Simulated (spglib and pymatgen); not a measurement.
**HoNiO3 in Pnma**

Space group Pnma (No. 62); a = 5.497 Å, b = 7.360 Å, c = 5.131 Å, α = β = γ = 90.00°

```csv
atom,site,symmetry,x,y,z
Ho,4c,.m.,0.0758,0.2500,0.9797
Ni,4b,-1,0.0000,0.0000,0.5000
O,8d,1,0.1949,0.5511,0.1942
O,4c,.m.,0.4710,0.2500,0.1022
```

Q: Decompose the zone-centre vibrations into irreducible representations and say which are IR or Raman active.

A: Point group mmm, 20 atoms in the primitive cell, 60 modes. Γ = 7Ag + 5B1g + 7B2g + 5B3g + 8Au + 10B1u + 8B2u + 10B3u. Acoustic: B1u + B2u + B3u. IR active: 9B1u + 7B2u + 9B3u. Raman active: 7Ag + 5B1g + 7B2g + 5B3g. Silent: 8Au. (Labels as in phonopy's character tables, standard setting.)

Structure: Materials Project mp-18974, relaxed with DFT. Worked out with spglib and pymatgen to 0.01 Å.
